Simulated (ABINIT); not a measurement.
**Input and output of a self-consistent single point for SnO2 (Pnnm, 6 atoms in the cell) (ABINIT)**

Computed with PBEsol, norm-conserving pseudopotentials (PseudoDojo nc-sr-04 PBEsol standard) (plane waves; ABINIT).

The input file:

```
# SnO2, PseudoDojo nc-sr-04 PBEsol standard
pp_dirpath "./"
pseudos "Sn.upf, O.upf"
acell 3*1.0
rprim
         9.0543430467    0.0000000000    0.0000000000
         0.0000000000    9.2029416605    0.0000000000
         0.0000000000    0.0000000000    6.1287011859
natom 6
ntypat 2
znucl 50 8
typat 1 1 2 2 2 2
xred
         0.5000000000    0.5000000000    0.5000000000
         0.0000000000    0.0000000000    0.0000000000
         0.2918500000    0.3210400000    0.0000000000
         0.7081500000    0.6789600000    0.0000000000
         0.7918500000    0.1789600000    0.5000000000
         0.2081500000    0.8210400000    0.5000000000
ecut 42
ixc -116133
occopt 1
nband 28
kptopt 1
ngkpt 5 5 7
nshiftk 1
shiftk 0 0 0
nstep 100
tolvrs 1.0e-11
diemac 6
prtwf 0
prtden 0
prtvol 1
enunit 2
```

The program printed (abridged):

```
 Symmetries : space group Pn n m (# 58); Bravais oP (primitive ortho.)

 -outvars: echo values of preprocessed input variables --------
            acell      1.0000000000E+00  1.0000000000E+00  1.0000000000E+00 Bohr
           diemac      6.00000000E+00
             ecut      4.20000000E+01 Hartree
           enunit           2
              ixc     -116133
         kptrlatt        5    0    0      0    5    0      0    0    7
          kptrlen      4.29009083E+01
            natom           6
            nband          28
            ngfft          54      54      36
             nkpt          36
            nstep         100
             nsym           8
           ntypat           2
            rprim      9.0543430467E+00  0.0000000000E+00  0.0000000000E+00
                       0.0000000000E+00  9.2029416605E+00  0.0000000000E+00
                       0.0000000000E+00  0.0000000000E+00  6.1287011859E+00
          spgroup          58
           tolvrs      1.00000000E-11
            typat      1  1  2  2  2  2
             xred      5.0000000000E-01  5.0000000000E-01  5.0000000000E-01
                       0.0000000000E+00  0.0000000000E+00  0.0000000000E+00
                       2.9185000000E-01  3.2104000000E-01  0.0000000000E+00
                       7.0815000000E-01  6.7896000000E-01  0.0000000000E+00
                       7.9185000000E-01  1.7896000000E-01  5.0000000000E-01
                       2.0815000000E-01  8.2104000000E-01  5.0000000000E-01
            znucl       50.00000    8.00000

== DATASET  1 ==================================================================

 Real(R)+Recip(G) space primitive vectors, cartesian coordinates (Bohr,Bohr^-1):
 R(1)=  9.0543430  0.0000000  0.0000000  G(1)=  0.1104442  0.0000000  0.0000000
 R(2)=  0.0000000  9.2029417  0.0000000  G(2)=  0.0000000  0.1086609  0.0000000
 R(3)=  0.0000000  0.0000000  6.1287012  G(3)=  0.0000000  0.0000000  0.1631667
 Unit cell volume ucvol=  5.1068378E+02 bohr^3
 Angles (23,13,12)=  9.00000000E+01  9.00000000E+01  9.00000000E+01 degrees

 getcut: wavevector=  0.0000  0.0000  0.0000  ngfft=  54  54  36
         ecut(hartree)=     42.000   => boxcut(ratio)=   2.01130

12 -116133 3 -1 1630                          pspcod,pspxc,lmax,lloc,mmax
     nproj     2     2     2     2

12 -116133 2 -1 936                           pspcod,pspxc,lmax,lloc,mmax
     nproj     2     2     1     0

   7.01417058E+03                                ecore*ucvol(ha*bohr**3)

_setup2: Arith. and geom. avg. npw (full set) are    6637.891    6637.880

--- !BeginCycle
solver: {iscf: 7, nstep: 100, nline: 4, wfoptalg: 0, }
tolerances: {tolvrs: 1.00E-11, }
...

     iter   Etot(hartree)      deltaE(h)  residm     vres2
 ETOT  1  -221.78798318732    -2.218E+02 3.782E-01 5.972E+02
 ETOT  2  -223.19271155898    -1.405E+00 6.320E-02 2.985E+02
 ETOT  3  -223.29525580540    -1.025E-01 1.155E-02 4.374E+01
 ETOT  4  -223.30892123964    -1.367E-02 1.260E-02 9.573E-01
 ETOT  5  -223.30917164858    -2.504E-04 6.073E-03 4.113E-02
 ETOT  6  -223.30917740786    -5.759E-06 1.505E-03 5.684E-03
 ETOT  7  -223.30917900779    -1.600E-06 1.205E-03 4.130E-05
 ETOT  8  -223.30917901993    -1.214E-08 1.146E-03 5.590E-06
 ETOT  9  -223.30917902154    -1.608E-09 1.192E-03 5.151E-08
 ETOT 10  -223.30917902156    -1.933E-11 1.216E-03 4.267E-10
 ETOT 11  -223.30917902156     2.132E-12 1.001E-03 1.086E-11
 ETOT 12  -223.30917902156    -3.553E-12 5.903E-04 2.859E-12

 At SCF step   12       vres2   =  2.86E-12 < tolvrs=  1.00E-11 =>converged.

 Cartesian components of stress tensor (hartree/bohr^3)
  sigma(1 1)=  2.14000449E-04  sigma(3 2)=  0.00000000E+00
  sigma(2 2)=  2.22300556E-04  sigma(3 1)=  0.00000000E+00
  sigma(3 3)=  2.61781880E-04  sigma(2 1)=  0.00000000E+00

 ----iterations are completed or convergence reached----

 reduced coordinates (array xred) for    6 atoms
       0.500000000000      0.500000000000      0.500000000000
       0.000000000000      0.000000000000      0.000000000000
       0.291850000000      0.321040000000      0.000000000000
       0.708150000000      0.678960000000      0.000000000000
       0.791850000000      0.178960000000      0.500000000000
       0.208150000000      0.821040000000      0.500000000000
 cartesian forces (eV/Angstrom) at end:
    1      0.00000000000000    -0.00000000000000    -0.00000000000000
    2      0.00000000000000    -0.00000000000000    -0.00000000000000
    3      0.12934502514224    -0.00331348548970    -0.00000000000000
    4     -0.12934502514224     0.00331348548970    -0.00000000000000
    5      0.12934502514224     0.00331348548970    -0.00000000000000
    6     -0.12934502514224    -0.00331348548970    -0.00000000000000
 frms,max,avg= 6.0993833E-02 1.2934503E-01   0.000E+00  0.000E+00  0.000E+00 e/A
 length scales=  1.000000000000  1.000000000000  1.000000000000 bohr
              =  0.529177208590  0.529177208590  0.529177208590 angstroms
 Fermi (or HOMO) energy (hartree) =   0.05599   Average Vxc (hartree)=  -0.42054
 Eigenvalues (hartree) for nkpt=  36  k points:
 kpt#   1, nband= 28, wtk=  0.00571, kpt=  0.0000  0.0000  0.0000 (reduced coord)
  -0.71083   -0.68769   -0.67992   -0.67909   -0.67894   -0.67588   -0.67503   -0.67246
  -0.67217   -0.67203   -0.62232   -0.55863   -0.55727   -0.50323   -0.23501   -0.09308
  -0.08052   -0.07747   -0.04806   -0.01518   -0.01402    0.01205    0.01336    0.03292
   0.03311    0.05599    0.08174    0.26395
 prteigrs : prtvol=0 or 1, do not print more k-points.

 Fermi (or HOMO) energy (eV) =   1.52353   Average Vxc (eV)= -11.44356
 Eigenvalues (   eV  ) for nkpt=  36  k points:
 kpt#   1, nband= 28, wtk=  0.00571, kpt=  0.0000  0.0000  0.0000 (reduced coord)
 -19.34277  -18.71297  -18.50145  -18.47891  -18.47503  -18.39160  -18.36848  -18.29853
 -18.29080  -18.28674  -16.93421  -15.20098  -15.16395  -13.69362   -6.39500   -2.53294
  -2.19093   -2.10816   -1.30773   -0.41305   -0.38155    0.32780    0.36361    0.89588
   0.90098    1.52353    2.22421    7.18250
 prteigrs : prtvol=0 or 1, do not print more k-points.

--- !EnergyTerms
comment             : Components of total free energy in Hartree
kinetic             :  1.39319573248334E+02
hartree             :  5.02650130006494E+01
xc                  : -6.03651749720926E+01
Ewald energy        : -1.51024775565603E+02
psp_core            :  1.37348607962269E+01
local_psp           : -1.25570093115176E+02
non_local_psp       : -8.96685824139000E+01
total_energy        : -2.23309179021562E+02
total_energy_eV     : -6.07655178981718E+03
band_energy         : -1.92449650869780E+01
...

-Cartesian components of stress tensor (GPa)         [Pressure= -6.8461E+00 GPa]
- sigma(1 1)=  6.29610953E+00  sigma(3 2)=  0.00000000E+00
- sigma(2 2)=  6.54030707E+00  sigma(3 1)=  0.00000000E+00
- sigma(3 3)=  7.70188751E+00  sigma(2 1)=  0.00000000E+00

 Calculation completed.
```

The run converged in 12 iterations.

The starting cell comes from a database of computed structures (which also holds hypothetical and non-ambient phases and stackings), without a prior relaxation at this level. Its lattice was rescaled by a random factor within 2.5 % of one. With a pressure of about -7 GPa the cell is away from its equilibrium volume at this level.

Cost on one core of a shared machine: roughly 5 min.
